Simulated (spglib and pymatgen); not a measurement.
# Cu$_{3}$Si in P6₃/mmc

Space group P6₃/mmc (No. 194); a = b = 5.1351 Å, c = 4.0746 Å, α = β = 90.00°, γ = 120.00°

| atom | site | symmetry | x | y | z |
|---|---|---|---|---|---|
| Si | 2d | -6m2 | 0.6667 | 0.3333 | 0.2500 |
| Cu | 6h | mm2 | 0.1680 | 0.3359 | 0.2500 |

The cell is strained by -2 % along [001]; perpendicular directions and fractional coordinates are kept.

Which space group has the crystal after this change?

Hexagonal, point group 6/mmm (order 24, from 24), Pearson symbol hP8. Geometry alone; nothing is said of energy. Sites in one of the equivalent settings:

Space group P6₃/mmc (No. 194); a = 5.135 Å, b = 5.135 Å, c = 3.993 Å, α = 90.00°, β = 90.00°, γ = 120.00°

```
atom  site  symmetry       x       y       z
----  ----  --------  ------  ------  ------
Si      2d      -6m2  0.6667  0.3333  0.2500
Cu      6h       mm2  0.1680  0.3359  0.2500
```

Structure: Materials Project mp-867317, relaxed with DFT. (spglib and pymatgen; tolerance 0.01 Å.)
